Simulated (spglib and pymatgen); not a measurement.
DyAgGe in P-62m

```cif
data_Ag3Dy3Ge3
_chemical_formula_sum 'Dy3 Ag3 Ge3'
_space_group_name_H-M_alt 'P-62m'
_space_group_IT_number 189
_space_group_name_Hall 'P -6 -2'
_cell_length_a 7.11564
_cell_length_b 7.11564
_cell_length_c 4.19993
_cell_angle_alpha 90.000
_cell_angle_beta 90.000
_cell_angle_gamma 120.000
loop_
_atom_site_label
_atom_site_type_symbol
_atom_site_symmetry_multiplicity
_atom_site_Wyckoff_symbol
_atom_site_fract_x
_atom_site_fract_y
_atom_site_fract_z
_atom_site_occupancy
Dy1 Dy 3 f 0.00000 0.58449 0.00000 1
Ag1 Ag 3 g 0.74927 0.74927 0.50000 1
Ge1 Ge 1 a 0.00000 0.00000 0.00000 1
Ge2 Ge 2 d 0.33333 0.66667 0.50000 1
```

Question: Do the factor-group analysis of the Γ-point phonons.

Answer: Point group -6m2, 9 atoms in the primitive cell, 27 modes. Γ = 2A1' + 2A2' + 7E' + A1'' + 4A2'' + 2E''. Acoustic: E' + A2''. IR active: 6E' + 3A2''. Raman active: 2A1' + 6E' + 2E''. Silent: 2A2' + A1''. (Labels as in phonopy's character tables, standard setting.)

The structure is the DFT-relaxed one (GGA, GGA+U or r2SCAN) of Materials Project entry mp-567574. Worked out with spglib and pymatgen to 0.01 Å.
